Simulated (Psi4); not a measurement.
Interaction energy of C3H6 ··· Na+ (SMILES C1CC1 and [Na+]) (charge +1). Monomers: optimised at B3LYP-D3(BJ) (def2-TZVP), held rigid. Orientation: lowest of the rigid-body minima from ten starts at GFN2-xTB (searched outside a hard wall at short contacts). R is the distance of the centres of mass, along which the second monomer moves. The shortest distances reach bonding range, where SAPT0 and rigid monomers are unreliable.

- B3LYP-D3(BJ)/def2-TZVP, counterpoise-corrected (Psi4)
- wB97X-D/def2-TZVP, counterpoise-corrected (Psi4)

Interaction energies in kcal/mol:

```json
[
 {"R / Å": "2.56", "B3LYP-D3(BJ)/def2-TZVP": "-11.39"},
 {"R / Å": "2.71", "B3LYP-D3(BJ)/def2-TZVP": "-15.18"},
 {"R / Å": "2.94", "B3LYP-D3(BJ)/def2-TZVP": "-16.40"},
 {"R / Å": "3.14", "B3LYP-D3(BJ)/def2-TZVP": "-15.36"},
 {"R / Å": "3.37", "B3LYP-D3(BJ)/def2-TZVP": "-13.83"},
 {"R / Å": "3.65", "B3LYP-D3(BJ)/def2-TZVP": "-12.73"},
 {"R / Å": "3.97", "B3LYP-D3(BJ)/def2-TZVP": "-9.93"},
 {"R / Å": "4.44", "B3LYP-D3(BJ)/def2-TZVP": "-6.51"},
 {"R / Å": "5.12", "B3LYP-D3(BJ)/def2-TZVP": "-3.50"},
 {"R / Å": "6.14", "B3LYP-D3(BJ)/def2-TZVP": "-1.55"},
 {"R / Å": "7.42", "B3LYP-D3(BJ)/def2-TZVP": "-0.69"}
]
```

### Question
Estimate the wB97X-D/def2-TZVP values at these points.

### Answer
2.56: -8.13; 2.71: -12.52; 2.94: -14.52; 3.14: -13.99; 3.37: -12.38; 3.65: -10.00; 3.97: -7.52; 4.44: -4.88; 5.12: -2.73; 6.14: -1.32; 7.42: -0.64 (kcal/mol).
